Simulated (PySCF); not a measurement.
Gas-phase reaction: H2BNH2 + Cl2 → BCl2NH2 + 2 H

Computed with PySCF (xtb for GFN2) and rigid-rotor harmonic-oscillator thermochemistry at 1 bar. † marks an energy on the PBE0/def2-TZVP geometry and frequencies; other levels use their own. CCSD(T) freezes the core. 6-31G* has spherical d functions here. Open shells (unrestricted): H (multiplicity 2); the rest are closed-shell singlets. GFN2 has no spin-polarisation term. B3LYP is the form with VWN-RPA correlation. H2BNH2, BCl2NH2: computed as isolated molecules; such fragments, hydroxides, amides, oligomers or adducts are transient or little studied in the gas. CCSD(T) isn't extrapolated to the basis-set limit.

| level | ΔH°(298 K), kJ |
|---|---|
| B3LYP/def2-TZVP† | ? |
| BLYP/def2-TZVP† | ? |
| CCSD(T)/def2-TZVPP† | 100 |
| GFN2-xTB | ? |
| HF/6-31G* | -23 |
| M06-2X/def2-TZVP† | 101 |
| PBE0/def2-SVP† | ? |
| LDA/def2-TZVP† | 118 |
| ωB97M-V/def2-TZVP† | 103 |
| ωB97X-V/def2-TZVP† | 101 |

### Question
Some entries are withheld; supply them.

### Answer

- B3LYP/def2-TZVP†, ΔH°(298 K), kJ: 130
- BLYP/def2-TZVP†, ΔH°(298 K), kJ: 138
- GFN2-xTB, ΔH°(298 K), kJ: 329
- PBE0/def2-SVP†, ΔH°(298 K), kJ: 48
